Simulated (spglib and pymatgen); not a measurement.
Space group P2₁/c (No. 14); a = 8.002 Å, b = 7.662 Å, c = 9.607 Å, α = γ = 90.00°, β = 99.50°

```tsv
atom	site	symmetry	x	y	z
K	4e	1	0.3491	0.4361	0.1694
Pd	2a	-1	0.0000	0.0000	0.0000
N	4e	1	0.1807	0.0520	0.2871
N	4e	1	0.6732	0.1475	0.0306
O	4e	1	0.1599	0.1219	0.1588
O	4e	1	0.0841	0.9368	0.3161
O	4e	1	0.3036	0.1122	0.3718
O	4e	1	0.7952	0.0467	0.0967
O	4e	1	0.5492	0.1687	0.0931
O	4e	1	0.3143	0.7871	0.0852
```

**Question.** Do the factor-group analysis of the Γ-point phonons.

**Answer.** Point group 2/m, 38 atoms in the primitive cell, 114 modes. Γ = 27Ag + 27Bg + 30Au + 30Bu. Acoustic: Au + 2Bu. IR active: 29Au + 28Bu. Raman active: 27Ag + 27Bg. Silent: none. (Labels as in phonopy's character tables, standard setting.)

**Question.** State what symmetry allows for the dielectric, piezoelectric and elastic tensors.

**Answer.** Point group: 2/m
Centre of inversion: yes
Chiral (Sohncke) group: no
Spontaneous polarisation: forbidden
Dielectric tensor: 4 independent; non-zero ε11, ε22, ε33, ε13
Piezoelectric tensor: all zero
Elastic tensor: 13 independent; non-zero C11, C12, C13, C15, C22, C23, C25, C33, C35, C44, C46, C55, C66

(Cartesian frame: b along y, a along x; Voigt indices.)

Coordinates from mp-1197132 of the Materials Project (computed, not measured). Analysis: spglib and pymatgen, 0.01 Å.
